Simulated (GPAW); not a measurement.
# Work function of 2H-VOSe monolayer at several levels, part 2 of 2

How far do functional and basis move the work function of 2H-VOSe monolayer?

GPAW 26.7.0; GPAW, PAW setups; layer in a repeated cell with vacuum, relaxation of atoms and in-plane cell (the session's first sound run).

So far, upper work function (eV): step 3 (the slab's potential, PBE, GPAW) 5.92; step 4 (OptPBE vdW: xc = "optPBE-vdW", GPAW, PAW setups, GPAW) 6.19; step 5 (self-consistent run: xc = "RPBE") 5.74; step 6 (self-consistent run: xc = "vdW-DF2", GPAW, PAW setups, GPAW) 6.44; step 7 (self-consistent run: xc = "LDA") 6.37.

## (8) Self-consistent run: xc = "revPBE"

The same geometry under revPBE, to see how far the functional moves the levels against the vacuum.

Contents of run.py:

```python
import json
import numpy as np
from ase import Atoms
from gpaw import GPAW, PW

slab = Atoms(
    ['Se', 'V', 'O'],
    positions=[
        [-0.00000, 1.74423, 9.00000],
        [0.00000, -0.00000, 10.79602],
        [-0.00000, 1.74423, 11.71378]],
    cell=[[3.0211, -0.0, 0.0], [-1.51056, 2.61636, 0.0], [0.0, 0.0, 20.7138]],
    pbc=[True, True, False],
    magmoms=[0.0, 1.0, 0.0])

slab.calc = GPAW(mode=PW(500), xc='revPBE', kpts={'size': (12, 12, 1), 'gamma': True},
                 occupations={'name': 'fermi-dirac', 'width': 0.05}, nbands='160%',
                 convergence={'density': 1e-05}, maxiter=200,
                 poissonsolver={'dipolelayer': 'xy'},
                 symmetry={'tolerance': 1e-3}, txt='slab.txt')
result = {}
energy = slab.get_potential_energy()
fermi = slab.calc.get_fermi_level()
v = slab.calc.get_electrostatic_potential().mean((0, 1)) - fermi
n = slab.calc.get_pseudo_density().mean((0, 1))
L = slab.cell[2, 2]
z = np.arange(len(v)) * L / len(v)
low, high = slab.positions[:, 2].min(), slab.positions[:, 2].max()
below, above = np.interp([low - 6.8, high + 6.8], z, v)
slopes = [np.interp(x, z, np.gradient(v, z)) for x in (low - 6.8, high + 6.8)]
eps = np.array([[slab.calc.get_eigenvalues(k, s) for k in range(len(slab.calc.get_ibz_k_points()))]
                for s in range(slab.calc.get_number_of_spins())]) - fermi
top, bottom = eps[eps < 0].max(), eps[eps > 0].min()
dipole = slab.get_dipole_moment()[2]
print(f'energy {energy:.4f} eV, Fermi level {fermi:.4f} eV, dipole {dipole:.5f} e A')
print(f'potential 6.8 A off the faces, from the Fermi level: lower {below:.4f} eV, upper {above:.4f} eV')
print(f'slope of the potential there: lower {slopes[0]:.5f}, upper {slopes[1]:.5f} eV/A')
print(f'nearest levels on the mesh: {top:.4f} and {bottom:.4f} eV')
print('magnetic moment', round(slab.get_magnetic_moment(), 3))
result.update(energy=energy, fermi=fermi, dipole=dipole, below=below, above=above, slopes=slopes, edges=[top, bottom],
              z=z.tolist(), v=v.tolist(), n=n.tolist(), positions=slab.positions.tolist(),
              forces=slab.get_forces(apply_constraint=False).tolist(), moments=slab.get_magnetic_moments().tolist())
json.dump(result, open('result.json', 'w'))
```

The run is started by

```
OMP_NUM_THREADS=1 OPENBLAS_NUM_THREADS=1 python run.py
```

The job ended after 66 s (1 thread of Arm Neoverse V1, shared host; peak memory 0.27 GiB).

Numbers from this step:

- dipole along the normal: -0.05244 e·Å
- levels nearest the Fermi level on the mesh: -0.001201, 0.06999 eV from the Fermi level
- upper work function: 5.758 eV
- lower work function: 4.562 eV
- site moments: -0.03845, 0.6038, 0.03508 μB
- sum of the site moments: 0.6004 μB

The electrostatic potential energy of an electron (without an applied field's), less the Fermi level, planar mean by z:

```csv
z (Å),"electrostatic potential energy of an electron (without an applied field's), less the Fermi level, planar mean (eV)"
0,5.16
1,4.56
2,4.56
3,4.56
4,4.56
5,4.56
6,4.55
7,4.41
8,1.30
9,-25.7
10,-4.41
11,-15.5
12,-4.10
13,5.51
14,5.75
15,5.76
16,5.76
17,5.76
18,5.76
19,5.76
20,5.76
```

The upper face's work function is 5.758 eV, against 5.920 eV in the first plane-wave PBE run at this geometry.

## (9) Real-space grid: mode = "fd"

A real-space grid is a second complete basis, so it checks the plane-wave result.

run.py: that of step 8 with these lines changed.

```diff
@@ -3,3 +3,3 @@
 from ase import Atoms
-from gpaw import GPAW, PW
+from gpaw import GPAW
 
@@ -15,3 +15,3 @@
 
-slab.calc = GPAW(mode=PW(500), xc='revPBE', kpts={'size': (12, 12, 1), 'gamma': True},
+slab.calc = GPAW(mode='fd', h=0.18, xc='PBE', kpts={'size': (12, 12, 1), 'gamma': True},
                  occupations={'name': 'fermi-dirac', 'width': 0.05}, nbands='160%',
```

Wall time 3.4 min (1 thread); peak memory 0.65 GiB.

Numbers from this step:

- dipole along the normal: -0.05400 e·Å
- levels nearest the Fermi level on the mesh: -0.009767, 0.05926 eV from the Fermi level
- upper work function: 5.928 eV
- lower work function: 4.694 eV
- site moments: -0.03358, 0.5739, 0.03636 μB
- sum of the site moments: 0.5766 μB

The electrostatic potential energy of an electron (without an applied field's), less the Fermi level, planar mean by z:

```csv
z (Å),"electrostatic potential energy of an electron (without an applied field's), less the Fermi level, planar mean (eV)"
0.0,5.31
0.5,4.69
1.0,4.69
1.5,4.69
2.0,4.69
2.5,4.69
3.0,4.69
3.5,4.69
4.0,4.69
4.5,4.69
5.0,4.69
5.5,4.69
6.0,4.69
6.5,4.66
7.0,4.54
7.5,3.98
8.0,1.41
8.5,-8.88
9.0,-25.6
9.5,-9.93
10.0,-4.24
10.5,-13.2
11.0,-15.4
11.5,-11.7
12.0,-3.97
12.5,4.40
13.0,5.68
13.5,5.89
14.0,5.92
14.5,5.93
15.0,5.93
15.5,5.93
16.0,5.93
16.5,5.93
17.0,5.93
17.5,5.93
18.0,5.93
18.5,5.93
19.0,5.93
19.5,5.93
20.0,5.93
20.5,5.93
```

The upper face's work function is 5.928 eV, against 5.920 eV in the first plane-wave PBE run at this geometry.

## (10) Atomic orbitals: mode = "lcao"

Atom-centred orbitals end a few angstrom from the surface, which tests how much the density's tail matters.

run.py: that of step 9 with these lines changed.

```diff
@@ -15,4 +15,4 @@
 
-slab.calc = GPAW(mode='fd', h=0.18, xc='PBE', kpts={'size': (12, 12, 1), 'gamma': True},
-                 occupations={'name': 'fermi-dirac', 'width': 0.05}, nbands='160%',
+slab.calc = GPAW(mode='lcao', basis='dzp', h=0.18, xc='PBE', kpts={'size': (12, 12, 1), 'gamma': True},
+                 occupations={'name': 'fermi-dirac', 'width': 0.05}, nbands='120%',
                  convergence={'density': 1e-05}, maxiter=200,
```

The job ended after 3.7 min (1 thread; peak memory 0.29 GiB).

This step gave:

- dipole along the normal: -0.06075 e·Å
- levels nearest the Fermi level on the mesh: -0.03556, 0.009499 eV from the Fermi level
- upper work function: 6.073 eV
- lower work function: 4.684 eV
- site moments: -0.03168, 0.5367, 0.03611 μB
- sum of the site moments: 0.5411 μB

Table of electrostatic potential energy of an electron (without an applied field's), less the Fermi level, planar mean by z:

z (Å), electrostatic potential energy of an electron (without an applied field's), less the Fermi level, planar mean (eV) and a bar from the least value:
```
        0        5.4 #############################
        1        4.7 #############################
        2        4.7 #############################
        3        4.7 #############################
        4        4.7 #############################
        5        4.7 #############################
        6        4.7 #############################
        7        4.6 #############################
        8        1.5 ##########################
        9      -25.7 
       10       -4.4 ####################
       11      -15.5 ##########
       12       -4.0 #####################
       13        5.8 ##############################
       14        6.1 ##############################
       15        6.1 ##############################
       16        6.1 ##############################
       17        6.1 ##############################
       18        6.1 ##############################
       19        6.1 ##############################
       20        6.1 ##############################
```

The upper face's work function is 6.073 eV, against 5.920 eV in the first plane-wave PBE run at this geometry.

## (11) The ladder

Times are for 1 thread of Arm Neoverse V1, shared host. The series side by side:

```csv
no.,run,upper work function (eV),lower work function (eV),time,memory (GiB)
1,pw,5.920,4.697,67 s,0.27
2,optPBE vdW,6.187,4.899,79 s,0.42
3,RPBE,5.741,4.545,66 s,0.27
4,vdW DF2,6.440,4.998,79 s,0.42
5,LDA,6.372,5.099,58 s,0.26
6,revPBE,5.758,4.562,66 s,0.27
7,fd,5.928,4.694,3.4 min,0.65
8,lcao,6.073,4.684,3.7 min,0.29
```

## (12) Side by side

Results and costs are gathered.

This step: comparison of work functions, dipole and cost (GPAW 26.7.0).

Ladder, by row:

```csv
step,code,"work function, upper (eV)","work function, lower (eV)",dipole (e Å),wall time (s),peak memory (GiB),threads
pw,GPAW,5.92,4.697,-0.05358,66.79,0.27,1
optPBE-vdW,GPAW,6.187,4.899,-0.05646,79.44,0.42,1
RPBE,GPAW,5.741,4.545,-0.05241,65.95,0.27,1
vdW-DF2,GPAW,6.44,4.998,-0.06314,78.59,0.42,1
LDA,GPAW,6.372,5.099,-0.05579,58.21,0.26,1
revPBE,GPAW,5.758,4.562,-0.05244,66.19,0.27,1
fd,GPAW,5.928,4.694,-0.054,206.2,0.65,1
lcao,GPAW,6.073,4.684,-0.06075,224.8,0.29,1
```

## (13) A changed run

One more run, with changed settings.

This step: GPAW, PAW setups; slab in vacuum (GPAW 26.7.0).

run.py: that of step 10 with these lines changed.

```diff
@@ -3,3 +3,3 @@
 from ase import Atoms
-from gpaw import GPAW
+from gpaw import GPAW, PW
 
@@ -12,8 +12,8 @@
     cell=[[3.0211, -0.0, 0.0], [-1.51056, 2.61636, 0.0], [0.0, 0.0, 20.7138]],
-    pbc=[True, True, False],
+    pbc=[True, True, True],
     magmoms=[0.0, 1.0, 0.0])
 
-slab.calc = GPAW(mode='lcao', basis='dzp', h=0.18, xc='PBE', kpts={'size': (12, 12, 1), 'gamma': True},
-                 occupations={'name': 'fermi-dirac', 'width': 0.05}, nbands='120%',
-                 convergence={'density': 1e-05}, maxiter=200,
+slab.calc = GPAW(mode=PW(500), xc='PBE', kpts={'size': (12, 12, 1), 'gamma': True},
+                 occupations={'name': 'fermi-dirac', 'width': 0.05}, nbands='160%',
+                 convergence={'density': 1e-05}, maxiter=75,
                  poissonsolver={'dipolelayer': 'xy'},
```

Elapsed: 0.9 s, on 1 thread; peak memory 0.15 GiB.

The run ended with an error.

The fault put into the input: a dipole layer in a cell that repeats along the normal (pbc_z = true).

## (14) What came out

```json
{
 "work function, upper and lower face": "5.920 and 4.697 eV",
 "dipole along the normal": "-0.0536 e Å"
}
```

In words: With plane waves and PBE the work function is 5.92 eV on the upper face and 4.70 eV on the lower. The two faces differ by 1.2 eV, the step that the slab's dipole makes (e p/(ε0 A) gives 1.2 eV), so the dipole layer is needed. Over the sound runs of the table the upper face's work function spans 5.741 (RPBE) to 6.440 eV (vdW-DF2). Atomic orbitals miss the plane-wave value by 0.15 eV, since they describe the tail of the density in the vacuum poorly. The relaxation of atoms and cell ran in a fully periodic cell without the dipole layer, so the atoms of this polar layer felt a small spurious field. One magnetic start was tried; another order may lie lower. The layer's cell and atoms come from the relaxation; spin-orbit coupling and temperature are left out.

[Logs are printed without paths, hosts, clocks, repeated set-up lines and the standing remarks that a program may print on its own settings, such as how far it seeks lower states.]

[Hosts, paths, dates, database ids (printed as entryN), source tags and the programs' standing remarks are cut or masked in the printed files.]
